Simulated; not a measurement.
These are frozen-core CCSD(T)/cc-pVTZ // r2SCAN-D4/def2-TZVP in values and carry that method's errors.

Input for the program:
```yaml
crystal:
  periodic: [false, false, false]
  atoms:
    - { symbol: N, position_ang: [-0.920482, 0.83531, 0.184937] }
    - { symbol: C, position_ang: [-0.775766, -0.585283, -0.225714] }
    - { symbol: N, position_ang: [0.544715, -0.942624, -0.679977] }
    - { symbol: C, position_ang: [1.563889, -0.397879, -0.147841] }
    - { symbol: O, position_ang: [1.60985, 0.557883, 0.790993] }
    - { symbol: H, position_ang: [-0.929144, 1.431968, -0.637262] }
    - { symbol: H, position_ang: [-1.802108, 0.975615, 0.667369] }
    - { symbol: H, position_ang: [-1.485681, -0.847433, -1.01825] }
    - { symbol: H, position_ang: [-1.028116, -1.19466, 0.652138] }
    - { symbol: H, position_ang: [2.558883, -0.713817, -0.459991] }
    - { symbol: H, position_ang: [0.663962, 0.880919, 0.873598] }
basis:
  gaussian: { orbitals: cc-pVTZ }
correlation:
  method: ccsd_t
```

Output:

```
WARN dft: RAYON_NUM_THREADS=2 ignored (pool sized by the plan → 2); use --threads N
Functional definition: HF
1364 factors; integrals over basis functions are off by at most 9.6e-4 eV
mean field evaluation 1: about -7154.3828 eV, gradient 4.1e1 eV
mean field evaluation 2: about -7154.6615 eV, gradient 4.2e1 eV
mean field evaluation 4: about -7158.3524 eV, gradient 4.2e0 eV
mean field evaluation 8: about -7158.4137 eV, gradient 3.7e-1 eV
mean field evaluation 16: about -7154.3828 eV, gradient 4.1e1 eV
mean field -7158.41470738 eV, -263.0668883484 hartree, gradient 5.0e-6 eV, S^2 0.000000; 0 other end points of the search recorded, 0 dependent functions left out
5 core orbitals not correlated
reference -7158.41470738 eV, -263.0668883484 hartree; 15, 15 occupied and 214, 214 virtual orbitals, 1364 factors
second order -27.06899466 eV of doubles, -0.00000000 eV of singles
cycle   1  -26.90368155 eV  change    1.7e-1 eV  update   1.1e-1
cycle   2  -27.55947754 eV  change   -6.6e-1 eV  update   3.3e-2
cycle   3  -27.71269701 eV  change   -1.5e-1 eV  update   1.7e-2
cycle   4  -27.69646558 eV  change    1.6e-2 eV  update   4.3e-3
cycle   5  -27.69536837 eV  change    1.1e-3 eV  update   2.1e-3
cycle   6  -27.69645655 eV  change   -1.1e-3 eV  update   6.0e-4
cycle   7  -27.69599679 eV  change    4.6e-4 eV  update   2.3e-4
cycle   8  -27.69585829 eV  change    1.4e-4 eV  update   7.7e-5
cycle   9  -27.69588196 eV  change   -2.4e-5 eV  update   3.3e-5
perturbative correction -1.20414119 eV, -0.0442513725 hartree
Total energy: -7187.31473052 eV, -264.1289446098 hartree
```

Cost: about 6 core-minutes (a rough figure).
